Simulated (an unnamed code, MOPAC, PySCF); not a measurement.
Torsion C4–N2–C3–H7 in C2H8BN (SMILES BN(C)C); at each angle all else is relaxed with GFN2-xTB, and the levels are single points there.
Geometry at 60° (charge 0, multiplicity 1):
```tsv
atom	x (Å)	y (Å)	z (Å)
B	-0.8083	1.2631	0.5161
N	-0.1090	0.1601	0.0787
C	1.3268	0.0211	0.1631
C	-0.7188	-1.0044	-0.5211
H	-1.9747	1.2834	0.4051
H	-0.2241	2.1610	0.9911
H	1.7605	-0.1094	-0.8342
H	1.5944	-0.8541	0.7648
H	1.7589	0.9067	0.6203
H	-1.7956	-0.8725	-0.5763
H	-0.3297	-1.1653	-1.5323
H	-0.5020	-1.9006	0.0704
```

On the grid 0° to 120°, 120° is the highest and 60° the lowest point at MP2/CBS(cc-pVTZ, cc-pVQZ) + ΔCCSD(T)/cc-pVTZ.

The state reached by PM6 isn't checked.

Codes used: unnamed code (Gaussian orbitals); MOPAC for PM6 (differences of heats of formation); PySCF for the dispersion terms. Each number belongs to the level named beside it.

Problem. Predict the energy at 120° less that at 60° from PM6.

Solution. 7 meV

The unnamed code is a program for electronic structure.
